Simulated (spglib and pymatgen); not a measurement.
Consider the following.

```xyz
10
Lattice="0.0000 4.1061 4.1061 4.1061 0.0000 4.1061 4.1061 4.1061 0.0000" Properties=species:S:1:pos:R:3 pbc="T T T"
Ba     6.1591     6.1591     6.1591
Ba     2.0530     2.0530     2.0530
Zn     0.0000     0.0000     0.0000
Re     4.1061     4.1061     4.1061
O      4.1061     4.1061     2.1555
O      4.1061     4.1061     6.0566
O      2.1555     4.1061     4.1061
O      6.0566     4.1061     4.1061
O      4.1061     2.1555     4.1061
O      4.1061     6.0566     4.1061
```

Task: What is the symmetry of this crystal? Give space group, standard cell and sites.

Result: Cubic, point group m-3m, Pearson symbol cF40; the primitive cell holds 10 atoms. Sites, in one of the equivalent choices of origin:

Space group Fm-3m (No. 225); a = 8.2122 Å, b = 8.2122 Å, c = 8.2122 Å, α = 90.00°, β = 90.00°, γ = 90.00°

```tsv
atom	site	symmetry	x	y	z
Ba	8c	-43m	0.2500	0.2500	0.2500
Zn	4a	m-3m	0.0000	0.0000	0.0000
Re	4b	m-3m	0.5000	0.5000	0.5000
O	24e	4m.m	0.0000	0.0000	0.2625
```

Coordinates from mp-549970 of the Materials Project (computed, not measured). (spglib and pymatgen; tolerance 0.01 Å.)
